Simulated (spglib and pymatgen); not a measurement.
## CaZn: one structure

This cell was written in a non-standard basis with a shifted origin.

```yaml
crystal:
  lattice:
    - [2.61113, -2.44717, 3.71741]
    - [-0.91169, -1.75583, 3.06574]
    - [-4.70179, -4.18731, 0.54605]
  atoms:
    - { symbol: Ca, position: [0.56509, 0.19638, 0.51751] }
    - { symbol: Zn, position: [0.56509, 0.19638, 0.01751] }
```

Find the space group, the conventional cell and the occupied Wyckoff positions.

Cubic, point group m-3m, Pearson symbol cP2, CsCl type structure; the primitive cell holds 2 atoms. Sites, in one of the equivalent choices of origin:

Space group Pm-3m (No. 221); a = b = c = 3.6487 Å, α = β = γ = 90.00°

```tsv
atom	site	symmetry	x	y	z
Ca	1a	m-3m	0.0000	0.0000	0.0000
Zn	1b	m-3m	0.5000	0.5000	0.5000
```

Coordinates from mp-1039147 of the Materials Project (computed, not measured). Worked out with spglib and pymatgen to 0.01 Å.
